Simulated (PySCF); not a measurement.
Gas-phase reaction: Ga₂H₆ + 3 NH₂ → 2 GaH₃.NH₃ + N

Method: PySCF energies plus ideal-gas RRHO corrections (1 bar). † marks an energy on the PBE0/def2-TZVP geometry and frequencies; other levels use their own. MP2 and CCSD(T) freeze the core. 6-31G* has spherical d functions here. Open shells (unrestricted): NH₂ (multiplicity 2), N (multiplicity 4); the rest are closed-shell singlets. Ga: all electrons, no relativistic terms. Adducts (GaH₃.NH₃) have no counterpoise correction, and HF, PBE, BLYP, B3LYP and PBE0 lack dispersion. Ga₂H₆, GaH₃.NH₃: computed as isolated molecules; such fragments, hydroxides, amides, oligomers or adducts are transient or little studied in the gas. MP2 isn't extrapolated to the basis-set limit. CCSD(T) isn't extrapolated to the basis-set limit.

```tsv
level	ΔH°(298 K), kJ
BLYP/def2-TZVP†	?
CCSD(T)/def2-TZVPP†	-254
HF/6-31G*	?
HF/def2-TZVP†	?
MP2/def2-SVP†	-337
PBE/def2-TZVP†	?
PBE0/def2-QZVP†	-205
PBE0/def2-SVP†	-257
PBE0/def2-TZVP	-213
ωB97X-V/def2-TZVP†	-235
```

Task: Fill in the missing entries.

Result: 
- BLYP/def2-TZVP†, ΔH°(298 K), kJ: -178
- HF/6-31G*, ΔH°(298 K), kJ: -300
- HF/def2-TZVP†, ΔH°(298 K), kJ: -263
- PBE/def2-TZVP†, ΔH°(298 K), kJ: -194
